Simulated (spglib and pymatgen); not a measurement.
# LiBi$_{3}$(BrO$_{2}$)$_{2}$ in Amm2

Space group Amm2 (No. 38); a = 5.5766 Å, b = 5.5695 Å, c = 12.7365 Å, α = 90.00°, β = 90.00°, γ = 90.00°

```json
[
 {"atom": "Li", "site": "2b", "symmetry": "mm2", "x": "0.5000", "y": "0.5000", "z": "0.7983"},
 {"atom": "Bi", "site": "2a", "symmetry": "mm2", "x": "0.0000", "y": "0.0000", "z": "0.8436"},
 {"atom": "Bi", "site": "2a", "symmetry": "mm2", "x": "0.0000", "y": "0.0000", "z": "0.1638"},
 {"atom": "Bi", "site": "2b", "symmetry": "mm2", "x": "0.5000", "y": "0.5000", "z": "0.1605"},
 {"atom": "Br", "site": "2a", "symmetry": "mm2", "x": "0.0000", "y": "0.0000", "z": "0.5061"},
 {"atom": "Br", "site": "2b", "symmetry": "mm2", "x": "0.5000", "y": "0.5000", "z": "0.5161"},
 {"atom": "O", "site": "8f", "symmetry": "1", "x": "0.2477", "y": "0.2532", "z": "0.2529"}
]
```

The cell is strained by -3 % along [010]; perpendicular directions and fractional coordinates are kept.

### Question
Which space group has the crystal after this change?

### Answer
Orthorhombic, point group mm2 (order 4, from 4), Pearson symbol oS20. Sites in one of the equivalent settings:

Space group Amm2 (No. 38); a = 5.577 Å, b = 5.402 Å, c = 12.736 Å, α = β = γ = 90.00°

| atom | site | symmetry | x | y | z |
|---|---|---|---|---|---|
| Li | 2b | mm2 | 0.5000 | 0.5000 | 0.7983 |
| Bi | 2a | mm2 | 0.0000 | 0.0000 | 0.8436 |
| Bi | 2a | mm2 | 0.0000 | 0.0000 | 0.1638 |
| Bi | 2b | mm2 | 0.5000 | 0.5000 | 0.1605 |
| Br | 2a | mm2 | 0.0000 | 0.0000 | 0.5061 |
| Br | 2b | mm2 | 0.5000 | 0.5000 | 0.5161 |
| O | 8f | 1 | 0.2477 | 0.2532 | 0.2529 |

Coordinates from mp-1222483 of the Materials Project (computed, not measured). (spglib and pymatgen; tolerance 0.01 Å.)
